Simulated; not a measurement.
Several settings converged on HgS (F-43m, 2 atoms in the cell)

```xyz
2
Lattice="0.0000 2.9104 2.9104 2.9104 0.0000 2.9104 2.9104 2.9104 0.0000" Properties=species:S:1:pos:R:3 pbc="T T T"
Hg     0.0000     0.0000     0.0000
S      1.4552     1.4552     1.4552
```

Base method: PBE (plane waves, PAW).

Base settings: basis.ecutwfc = 420 eV; kpoints.mp_grid.grid = 7 7 7; hamiltonian.xc = pbe; hamiltonian.pseudopotentials = {kind: paw} (the program's default PAW files); scf.occupations.method = fermi_dirac; scf.occupations.width = 0.05 eV.

**Zone-centre phonons against the cutoff**

In this ladder: phonons.method = dfpt.

The mesh stays at the base's, so the ladder's end is converged at best in this setting alone.

Frequencies are those of the unrelaxed cell, without the LO-TO term of polar crystals.

| basis.ecutwfc | highest zone-centre frequency (cm⁻¹) |
|---|---|
| 210 eV | 171.6 |
| 250 eV | 188.5 |
| 295 eV | 191.0 |
| 355 eV | 187.9 |
| 420 eV | 187.7 |
| 505 eV | 187.7 |
| 630 eV | 187.7 |

Coarsest basis.ecutwfc that holds the highest zone-centre frequency within 5 cm⁻¹ of the last step, with all finer ones: 250 eV; the step before is off by 16 cm⁻¹.

**The force threshold of a relaxation**

On HgS (R3m, 2 atoms in the cell): one atom moved by 0.15 angstrom.

In this ladder: relax = atoms.

The mesh stays at the base's, so the ladder's end is converged at best in this setting alone.

```tsv
relax.f_tol	largest force left (eV/Å)	relaxation steps
0.2 eV/Å	0.0092	3
0.1 eV/Å	0.0092	3
0.05 eV/Å	0.0092	4
0.03 eV/Å	0.0092	4
0.02 eV/Å	0.0092	4
0.01 eV/Å	0.0092	4
0.005 eV/Å	0.0001	5
0.002 eV/Å	0.0001	5
0.001 eV/Å	0.0001	5
```

Coarsest relax.f_tol that holds the largest force left within 0.005 eV/Å of the last step, with all finer ones: 0.005 eV/Å; the step before is off by 0.0091 eV/Å.

On the base run: the starting cell has typed, rounded lattice constants, without a prior relaxation at this level. Its lattice was rescaled by up to half a per cent. In the base run, with a pressure of about 5 GPa the cell is away from its equilibrium volume at this level. The run gives no clean gap (levels at the Fermi energy touch, overlap or are partly filled at this smearing), which alone does not show that the compound is a metal.

Keys are those of the program.
